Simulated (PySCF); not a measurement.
Al(F)2(NMe2) (C₂H₆AlF₂N), SMILES C[N](C)[Al]([F])[F]. Heavy atoms are numbered as in [Al:1]([F:2])([F:3])[N:4]([CH3:5])[CH3:6]. Hydrogens are named by the atom that carries them.

Coordinates come from a B3LYP-D3(BJ)/def2-SVP optimisation. The structure was generated by enumeration; whether it is a known compound was not checked. The values are those of a single conformer.

Computed with PySCF with ωB97X/def2-TZVP.

ESP charges are fitted to the potential on shells at 1.4 to 2.0 van der Waals radii. Atomic charges (e), one atom of each kind:

```tsv
atom	ESP fit	Löwdin	meta-Löwdin	Mulliken
Al1	1.18	-0.02	1.33	0.77
F2	-0.45	-0.02	-0.54	-0.35
N4	-0.24	-0.01	___	-0.23
C5 (CH3)	-0.55	-0.31	___	-0.28
H on C5	0.18	0.11	___	0.11
```

Problem. Complete the blanks. (An estimate is asked for; the answer gives what the named calculation found.)

Solution. 
- N4, meta-Löwdin: -0.46
- C5 (CH3), meta-Löwdin: -0.21
- H on C5, meta-Löwdin: 0.10
